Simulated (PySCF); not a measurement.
Gas-phase reaction: H3SiGeH3 + Ge2H6 = SiH4 + Ge3H8

Computed with PySCF and rigid-rotor harmonic-oscillator thermochemistry at 1 bar. † marks an energy on the PBE0/def2-TZVP geometry and frequencies. MP2 and CCSD(T) freeze the core. All species are closed-shell singlets. B3LYP is the form with VWN-RPA correlation. Ge: all electrons, no relativistic terms. MP2 isn't extrapolated to the basis-set limit; its ΔH°(298 K) is -23.0 kJ in def2-SVP and -25.7 kJ in def2-TZVPP. CCSD(T) isn't extrapolated to the basis-set limit. The harmonic model lacks anharmonicity and excited electronic states, which grow with temperature; levels with a mode under 35 cm⁻¹ are left out. Internal rotation in H3SiGeH3, Ge2H6, Ge3H8 is treated as a harmonic vibration of one conformer, which makes the entropy rough.

| level | ΔE electronic, kJ | ΔH°(298 K), kJ | ΔS°(298 K), J/K | ΔG°(2000 K), kJ |
|---|---|---|---|---|
| B3LYP/def2-TZVP† | -19 | -18 | -1 | -15 |
| BLYP/def2-TZVP† | -18 | -18 | -1 | -14 |
| CCSD(T)/def2-SVP† | -21 | -20 | -1 | -17 |
| MP2/def2-SVP† | -24 | -23 | -1 | -20 |
| MP2/def2-TZVPP† | -27 | -26 | -1 | -23 |
| ωB97X-V/def2-TZVP† | -18 | -17 | -1 | -14 |
ΔH° is lowest at MP2/def2-TZVPP† and highest at ωB97X-V/def2-TZVP†. No reference value is set beside these.
